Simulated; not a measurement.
Potential energy curve for SMILES S (H2S). The S1–H3 bond (S1 also carries H; H3 carries nothing else) is pulled apart rigidly from the PBE0/def2-TZVP optimised geometry.

CASSCF(8,6)/cc-pVDZ; RCCSD = CCSD on RHF/cc-pVDZ, frozen core run with an electronic-structure code.

The active space was taken from AVAS on the full valence shells. The lowest solution found at each distance is kept, so the active orbitals can change their character along the curve. Natural occupation numbers of the active orbitals and the T1 diagnostic of RCCSD:

```csv
R / Å,occupations,T1
0.99,2.00 2.00 1.99 1.97 0.03 0.01,0.007
1.08,2.00 2.00 1.99 1.98 0.03 0.01,0.007
1.14,2.00 2.00 1.99 1.98 0.03 0.02,0.007
1.20,2.00 2.00 1.98 1.98 0.03 0.02,0.007
1.28,2.00 2.00 1.98 1.97 0.03 0.02,0.007
1.30,2.00 2.00 1.98 1.97 0.03 0.02,0.007
1.34,2.00 2.00 1.98 1.97 0.03 0.02,0.007
1.37,2.00 2.00 1.98 1.97 0.03 0.02,0.007
1.43,2.00 2.00 1.98 1.97 0.04 0.02,0.008
1.47,2.00 2.00 1.98 1.96 0.04 0.02,0.008
1.53,2.00 2.00 1.98 1.96 0.05 0.03,0.008
1.65,2.00 2.00 1.98 1.94 0.06 0.03,0.009
1.82,2.00 2.00 1.98 1.90 0.10 0.03,0.011
2.02,2.00 2.00 1.98 1.84 0.16 0.03,0.015
2.21,2.00 2.00 1.98 1.76 0.25 0.03,0.018
2.41,2.00 2.00 1.98 1.65 0.35 0.03,—
2.69,2.00 2.00 1.98 1.49 0.51 0.03,—
2.94,2.00 2.00 1.98 1.36 0.64 0.03,—
3.27,2.00 2.00 1.98 1.23 0.77 0.03,—
3.61,2.00 2.00 1.98 1.14 0.86 0.03,—
4.05,2.00 2.00 1.98 1.07 0.93 0.03,—
4.69,2.00 2.00 1.98 1.03 0.97 0.03,—
```

Dashes: no converged value, or the column stops at the first point that the program doubted or that broke a chosen test of continuity, which isn't proof of a fault.
